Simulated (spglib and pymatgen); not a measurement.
**PmS: a form to analyse**

This cell was written in a non-standard basis with a shifted origin.

```xyz
2
Lattice="4.6075 -0.0025 -5.2396 2.8763 -2.6439 0.9820 1.9944 -1.9730 -2.8910" Properties=species:S:1:pos:R:3 pbc="T T T"
Pm     6.8964    -3.2007    -4.6240
S      2.1573    -0.8910    -1.0497
```

Reduce this cell to its standard setting and name the space group.

Cubic, point group m-3m, Pearson symbol cF8, rock salt structure; the primitive cell holds 2 atoms. Sites, in one of the equivalent choices of origin:

Space group Fm-3m (No. 225); a = 5.697 Å, b = 5.697 Å, c = 5.697 Å, α = 90.00°, β = 90.00°, γ = 90.00°

| atom | site | symmetry | x | y | z |
|---|---|---|---|---|---|
| Pm | 4a | m-3m | 0.0000 | 0.0000 | 0.0000 |
| S | 4b | m-3m | 0.5000 | 0.5000 | 0.5000 |

The structure is the DFT-relaxed one (GGA, GGA+U or r2SCAN) of Materials Project entry mp-1232235. Worked out with spglib and pymatgen to 0.01 Å.
